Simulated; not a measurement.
Input:

Input for the program:
```yaml
crystal:
  periodic: [false, false, false]
  atoms:
    - {symbol: C, position_ang: [-3.24858299, 0.59461291, -0.77873897]}
    - {symbol: C, position_ang: [-2.38536360, 0.99993777, 0.42770045]}
    - {symbol: C, position_ang: [-1.65768420, -0.14008264, 1.05030952]}
    - {symbol: C, position_ang: [-0.17386300, -0.23905356, 1.05134381]}
    - {symbol: C, position_ang: [0.37787491, -0.71075056, -0.31075964]}
    - {symbol: S, position_ang: [2.18925234, -0.86332128, -0.39181332]}
    - {symbol: C, position_ang: [2.66794839, 0.88475887, -0.36041043]}
    - {symbol: H, position_ang: [-3.78694209, 1.45497719, -1.18215403]}
    - {symbol: H, position_ang: [-2.63403104, 0.17171476, -1.57541823]}
    - {symbol: H, position_ang: [-3.98470176, -0.15906745, -0.49223121]}
    - {symbol: H, position_ang: [-1.67044787, 1.77013738, 0.12205152]}
    - {symbol: H, position_ang: [-3.04262015, 1.47411480, 1.16971401]}
    - {symbol: H, position_ang: [-2.23895654, -0.99233762, 1.38613887]}
    - {symbol: H, position_ang: [0.26283683, 0.73854457, 1.28055702]}
    - {symbol: H, position_ang: [0.17473122, -0.93342674, 1.81816800]}
    - {symbol: H, position_ang: [0.04746697, -0.04535983, -1.11101880]}
    - {symbol: H, position_ang: [-0.00155993, -1.70741867, -0.53971208]}
    - {symbol: H, position_ang: [3.74844097, 0.91761938, -0.49280353]}
    - {symbol: H, position_ang: [2.41885442, 1.35770476, 0.58856867]}
    - {symbol: H, position_ang: [2.19691421, 1.42940147, -1.17951536]}
basis:
  gaussian:
    orbitals: 6-31G*
magnetization: {spin_polarized: true, initial_magnetization: 1}
correlation: {method: ccsd_t, electrons: outside_noble_gas}
```

Problem. Which total energy does the run end on?

Solution. -633.24876 Eh (CCSD(T)/6-31G*).

It need not be the lowest isomer of its formula.
